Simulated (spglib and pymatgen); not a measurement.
Space group Pnma (No. 62); a = 13.3955 Å, b = 4.0031 Å, c = 13.6902 Å, α = 90.00°, β = 90.00°, γ = 90.00°

```csv
atom,site,symmetry,x,y,z
Yb,4c,.m.,0.3706,0.2500,0.4179
Tm,4c,.m.,0.1080,0.2500,0.5822
Tm,4c,.m.,0.1484,0.2500,0.2038
Se,4c,.m.,0.2146,0.2500,0.7638
Se,4c,.m.,0.2559,0.2500,0.0256
Se,4c,.m.,0.0304,0.7500,0.1177
Se,4c,.m.,0.0348,0.2500,0.3818
```

Primitive lattice vectors (Å):
```
13.3955   0.0000   0.0000
 0.0000   4.0031   0.0000
 0.0000   0.0000  13.6902
```

Task: Compute the reciprocal basis b1, b2, b3 (a_i·b_j = 2π δ_ij).

Result: rows in 1/Å:
```
0.4691  0.0000  0.0000
0.0000  1.5696  0.0000
0.0000  0.0000  0.4590
```

Zone volume 0.3379 Å⁻³.

Task: How many irreducible k-points remain of a Γ-centred 4×12×4 mesh, with time reversal?

Result: 63 of 192.

The structure is the DFT-relaxed one (GGA, GGA+U or r2SCAN) of Materials Project entry mp-1193091. Analysis: spglib and pymatgen, 0.01 Å.
